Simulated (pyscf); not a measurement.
A first-order saddle from PySCF, ωB97X-D3(BJ)/def2-SVP:

```xyz
15

Si     1.2055    -0.5085     0.4212
Si    -0.3702     1.2001     0.2932
Ge    -2.4540     0.1219     0.7955
H     -1.0824     1.2676    -1.2500
H      0.7212    -1.6147     1.2962
H      2.5102     0.0067     0.9213
H      1.3907    -1.0242    -0.9669
H     -0.3671     2.3414     1.2480
H     -3.6735     1.0313     0.5486
H     -2.6225    -1.1324    -0.0869
H     -2.4833    -0.3264     2.2708
H      0.9574     1.9067    -1.7950
F      0.9806     2.2382    -0.6526
H     -0.4462     1.2532    -1.9382
F      0.5423     1.4250    -2.6865
```
Charge 0, spin multiplicity 1.

Surface: singlet, charge 0. Lowest wavenumbers (cm⁻¹): 1148i, 37, 69, 85, 102.

### Question
What reaction is this the transition state of?

### Answer
H₃Si–SiH₂–GeH₃ + HF + HF ⇌ F–SiH(SiH₃)–GeH₃ + H₂ + HF, a multi-bond step read from left to right: H–Si, F–H, F–H broken and F–Si, H–H, F–H formed. At ωB97M-D3(BJ)/def2-TZVP it lies +103.7 kJ/mol from the left side and +197.4 kJ/mol from the right (each side as separated species at their lowest minima found). On the reactant side the descent ends in a bound adduct, 38.1 kJ/mol under the separated species and 143.9 kJ/mol under the saddle at ωB97X-D3(BJ)/def2-TZVP. On the product side the descent ends in a complex (not fully relaxed), 27.9 kJ/mol under the separated species and 228.2 kJ/mol under the saddle at ωB97X-D3(BJ)/def2-TZVP. One saddle was located; it need not be the lowest between these sides. Elements up to Kr have no core potential and no relativistic terms here.
